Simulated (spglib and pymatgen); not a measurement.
**CaB2H10N2 structure problem**

Space group C2 (No. 5); a = 9.060 Å, b = 4.473 Å, c = 6.354 Å, α = γ = 90.00°, β = 93.43°

```json
[
 {"atom": "Ca", "site": "2a", "symmetry": "2", "x": "0.0000", "y": "0.4359", "z": "0.0000"},
 {"atom": "B", "site": "4c", "symmetry": "1", "x": "0.1671", "y": "0.9685", "z": "0.2101"},
 {"atom": "H", "site": "4c", "symmetry": "1", "x": "0.1382", "y": "0.4373", "z": "0.5823"},
 {"atom": "H", "site": "4c", "symmetry": "1", "x": "0.3448", "y": "0.2648", "z": "0.3120"},
 {"atom": "H", "site": "4c", "symmetry": "1", "x": "0.0727", "y": "0.1215", "z": "0.2952"},
 {"atom": "H", "site": "4c", "symmetry": "1", "x": "0.1413", "y": "0.7077", "z": "0.2558"},
 {"atom": "H", "site": "4c", "symmetry": "1", "x": "0.1446", "y": "0.9943", "z": "0.0152"},
 {"atom": "N", "site": "4c", "symmetry": "1", "x": "0.3294", "y": "0.0429", "z": "0.2796"}
]
```

### Question
Which reflections appear in the electron diffraction pattern down [101]?

### Answer
one of each Friedel pair, out to 0.89 1/Å (kinematic intensities, thin crystal, no double diffraction; above 0.5 % of the strongest):

```tsv
hkl	g (1/Å)	d (Å)	I (%)
1 1 -1	0.292	3.430	19
1 -1 -1	0.292	3.430	19
2 0 -2	0.374	2.673	100
020	0.447	2.236	54
2 2 -2	0.583	1.715	25
2 -2 -2	0.583	1.715	25
3 1 -3	0.604	1.655	2.0
3 -1 -3	0.604	1.655	2.0
1 3 -1	0.696	1.436	8.7
1 -3 -1	0.696	1.436	8.7
4 0 -4	0.748	1.336	8.0
4 2 -4	0.872	1.147	3.7
4 -2 -4	0.872	1.147	3.7
3 3 -3	0.875	1.143	1.5
3 -3 -3	0.875	1.143	1.5
040	0.894	1.118	4.0
```

Structure: Materials Project mp-1103502, relaxed with DFT. Analysis: spglib and pymatgen, 0.01 Å.
